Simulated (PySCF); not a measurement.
Gas-phase reaction: CO2 + 4 CH3OCH3 = 6 CH3OH + 3 C

Computed with PySCF (xtb for GFN2) and rigid-rotor harmonic-oscillator thermochemistry at 1 bar. 'Table' is the NASA 1993 thermochemical table (part measured, part estimated). † marks an energy on the PBE0/def2-TZVP geometry and frequencies; other levels use their own. MP2 and CCSD(T) freeze the core. 6-31G* has spherical d functions here. Open shells (unrestricted): C (multiplicity 3, electronic degeneracy 9); the rest are closed-shell singlets. GFN2 has no spin-polarisation term. Spin-orbit splitting is ignored; it lowers the true energy and changes the entropy of C. B3LYP is the form with VWN-RPA correlation. MP2 isn't extrapolated to the basis-set limit; its ΔH°(298 K) is 2176.7 kJ in def2-SVP and 2121.5 kJ in def2-TZVPP. CCSD(T) isn't extrapolated to the basis-set limit; its ΔH°(298 K) is 2089.7 kJ in def2-SVP and 2020.8 kJ in def2-TZVPP. The harmonic model lacks anharmonicity and excited electronic states, which grow with temperature; levels with a mode under 35 cm⁻¹ are left out. Internal rotation in CH3OCH3, CH3OH is treated as a harmonic vibration of one conformer, which makes the entropy rough.

```tsv
level	ΔH°(298 K), kJ	minus table	ΔG°(600 K), kJ
table	2074.3	-	1694.7
B3LYP/6-31G*	2215.6	141.3	1833.2
CCSD(T)/def2-SVP†	2089.7	15.4	1705.6
CCSD(T)/def2-TZVPP†	2020.8	-53.5	1636.8
GFN2-xTB	2914.7	840.4	2537.2
HF/6-31G*	1636.5	-437.8	1252.4
HF/def2-TZVP†	1555.0	-519.3	1170.9
MP2/def2-TZVPP†	2121.5	47.2	1737.5
PBE/def2-SVP	2343.9	269.6	1961.4
PBE0/def2-TZVP	2165.3	91.0	1781.2
r2SCAN/def2-TZVP†	2156.2	81.9	1772.2
ωB97X-V/def2-TZVP†	2131.6	57.3	1747.6
```
